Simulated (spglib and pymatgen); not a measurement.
```cif
data_Li5Mg
_chemical_formula_sum 'Li5 Mg1'
_space_group_name_H-M_alt 'P-62m'
_space_group_IT_number 189
_space_group_name_Hall 'P -6 -2'
_cell_length_a 5.27413
_cell_length_b 5.27413
_cell_length_c 5.05320
_cell_angle_alpha 90.000
_cell_angle_beta 90.000
_cell_angle_gamma 120.000
loop_
_atom_site_label
_atom_site_type_symbol
_atom_site_symmetry_multiplicity
_atom_site_Wyckoff_symbol
_atom_site_fract_x
_atom_site_fract_y
_atom_site_fract_z
_atom_site_occupancy
Li1 Li 3 f 0.00000 0.33225 0.00000 1
Li2 Li 2 d 0.33333 0.66667 0.50000 1
Mg1 Mg 1 b 0.00000 0.00000 0.50000 1
```

Describe the stacking of atomic layers parallel to (101) and the surface mesh of an ideal cut.

Surface mesh 5.274 Å × 7.304 Å, angle 111.2°, area 35.92 Å². The stacking repeats (up to a lateral shift) every 3.388 Å. Layers (atoms within 0.1 Å grouped), per mesh:

```tsv
layer	height (Å)	atoms	gap to next (Å)
1	0.00	Li	0.56
2	0.56	Li	0.56
3	1.13	Li	0.56
4	1.69	Li	0.56
5	2.25	Li	0.57
6	2.82	Mg	0.57
```

The structure is the DFT-relaxed one (GGA, GGA+U or r2SCAN) of Materials Project entry mp-865604. Analysis: spglib and pymatgen, 0.01 Å.
